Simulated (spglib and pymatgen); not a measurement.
Space group P4/nmm, origin choice 1 (No. 129); a = b = 4.0580 Å, c = 7.2269 Å, α = β = γ = 90.00°

```
atom  site  symmetry       x       y       z
----  ----  --------  ------  ------  ------
Ce      2c       4mm  0.0000  0.5000  0.3294
Mn      2a      -4m2  0.0000  0.0000  0.0000
Ge      2c       4mm  0.5000  0.0000  0.2029
```

Problem. Describe the stacking of atomic layers parallel to (100) and the surface mesh of an ideal cut.

Solution. Surface mesh 4.058 Å × 7.227 Å, angle 90.0°, area 29.33 Å². The stacking repeats (up to a lateral shift) every 4.058 Å. Layers (atoms within 0.1 Å grouped), per mesh:

```
layer  height (Å)     atoms  gap to next (Å)
-----  ----------  --------  ---------------
1            0.00  Ce Ge Mn             2.03
2            2.03  Ce Ge Mn             2.03
```

The structure is the DFT-relaxed one (GGA, GGA+U or r2SCAN) of Materials Project entry mp-21399. (spglib and pymatgen; tolerance 0.01 Å.)
